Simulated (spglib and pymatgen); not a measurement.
Space group C2/c (No. 15); a = 12.022 Å, b = 6.354 Å, c = 16.978 Å, α = γ = 90.00°, β = 110.03°

```
atom  site  symmetry       x       y       z
----  ----  --------  ------  ------  ------
Ag      8f         1  0.1342  0.0323  0.7148
Ag      8f         1  0.1403  0.4565  0.3659
Ag      8f         1  0.0656  0.0812  0.4385
As      8f         1  0.1460  0.4441  0.0724
S       8f         1  0.1558  0.1944  0.5865
S       8f         1  0.0740  0.3567  0.1748
S       8f         1  0.3373  0.3555  0.1407
```

Task: List the strongest reflections for Co Kα radiation (λ = 1.79026 Å).

Result: Simulated powder pattern, Co Kα, λ = 1.79026 Å (kinematic, ideal powder, no thermal factors, no anomalous dispersion; the 30 strongest lines at most, above 1 %, up to 2θ = 90°):

```tsv
2θ (°)	I/Imax (%)	hkl
18.60	12	(110)
18.64	13	(-1 1 1)
24.59	11	(-1 1 3)
25.94	17	(004)
30.77	10.0	(-3 1 1)
30.84	20	(-3 1 2)
32.73	51	(020)
33.39	25	(021)
34.65	87	(114)+(-4 0 2)
34.96	100	(-3 1 4)
36.97	57	(400)
37.17	17	(-2 2 1)
37.24	18	(-2 0 6)
38.23	23	(312)
39.57	18	(-2 2 3)
40.75	11	(-1 1 6)
47.00	10	(-5 1 2)
48.83	22	(-4 2 1)
49.47	11	(206)
49.90	22	(-2 0 8)
50.19	20	(420)
53.08	13	(404)
55.41	19	(-2 2 7)
56.27	19	(133)
57.29	11	(-6 0 6)
59.66	17	(134)+(331)
59.86	17	(-3 3 4)
60.59	9.4	(226)
66.12	12	(-7 1 2)
66.61	10	(227)
```

Coordinates from mp-561620 of the Materials Project (computed, not measured). (spglib and pymatgen; tolerance 0.01 Å.)
